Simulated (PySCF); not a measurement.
Gas-phase reaction: N2 + 3 H2 = 2 NH3

Method: PySCF energies (xtb for GFN2) plus ideal-gas RRHO corrections (1 bar). The comparison is the NASA 1993 polynomial table, which mixes measured and estimated data. † marks an energy on the PBE0/def2-TZVP geometry and frequencies; other levels use their own. 6-31G* has spherical d functions here. All species are closed-shell singlets. B3LYP is the form with VWN-RPA correlation. The harmonic model lacks anharmonicity and excited electronic states, which grow with temperature; levels with a mode under 35 cm⁻¹ are left out.

| level | ΔH°(298 K), kJ | minus table | ΔG°(2500 K), kJ |
|---|---|---|---|
| table | -91.9 | - | 477.1 |
| B3LYP/6-31G* | -49.5 | 42.4 | 525.8 |
| GFN2-xTB | -289.3 | -197.4 | 290.9 |
| PBE/def2-TZVP† | -102.0 | -10.1 | 470.3 |
| PBE0/def2-SVP† | -125.1 | -33.2 | 447.2 |
| ωB97X-V/def2-TZVP† | -92.5 | -0.6 | 479.8 |
